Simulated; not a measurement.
These are frozen-core CCSD(T)/cc-pVTZ // r2SCAN-D4/def2-TZVP values and carry that method's errors. The restricted HF reference is unstable towards unrestricted orbitals.

Input for the program:
```yaml
crystal:
  periodic: [false, false, false]
  atoms:
    - { symbol: Cl, position_ang: [-1.445739, 1.307041, 0.660271] }
    - { symbol: C, position_ang: [-0.649068, -0.123556, 0.161544] }
    - { symbol: C, position_ang: [0.618559, -0.187469, -0.230743] }
    - { symbol: Cl, position_ang: [1.685008, 1.149191, -0.308587] }
    - { symbol: H, position_ang: [-1.26344, -1.014164, 0.185515] }
    - { symbol: H, position_ang: [1.054681, -1.131044, -0.531864] }
basis:
  gaussian: { orbitals: cc-pVTZ }
correlation:
  method: ccsd_t
```

Output:

```
Functional definition: HF
914 factors; integrals over basis functions are off by at most 8.9e-4 eV
mean field evaluation 1: about -27099.2296 eV, gradient 1.8e1 eV
mean field evaluation 2: about -27099.5166 eV, gradient 1.9e1 eV
mean field evaluation 4: about -27100.7063 eV, gradient 1.5e0 eV
mean field evaluation 8: about -27100.7200 eV, gradient 1.5e-1 eV
mean field evaluation 16: about -27100.2909 eV, gradient 4.8e0 eV
mean field -27100.72015638 eV, -995.9330962190 hartree, gradient 1.9e-6 eV, S^2 0.000000; 0 other end points of the search recorded, 0 dependent functions left out; unrestricted orbitals would lower it
12 core orbitals not correlated
reference -27100.72015638 eV, -995.9330962190 hartree; 12, 12 occupied and 132, 132 virtual orbitals, 914 factors
second order -18.99425010 eV of doubles, -0.00000000 eV of singles
cycle   1  -19.50383813 eV  change   -5.1e-1 eV  update   9.3e-2
cycle   2  -19.96631650 eV  change   -4.6e-1 eV  update   2.8e-2
cycle   3  -20.07062101 eV  change   -1.0e-1 eV  update   1.4e-2
cycle   4  -20.06359590 eV  change    7.0e-3 eV  update   3.4e-3
cycle   5  -20.06416506 eV  change   -5.7e-4 eV  update   1.4e-3
cycle   6  -20.06443095 eV  change   -2.7e-4 eV  update   3.1e-4
cycle   7  -20.06435483 eV  change    7.6e-5 eV  update   1.2e-4
cycle   8  -20.06436376 eV  change   -8.9e-6 eV  update   4.0e-5
cycle   9  -20.06435745 eV  change    6.3e-6 eV  update   1.6e-5
perturbative correction -0.94603370 eV, -0.0347660971 hartree
Total energy: -27121.73054753 eV, -996.7052138524 hartree
```

Cost: about 14 core-seconds (a rough figure).
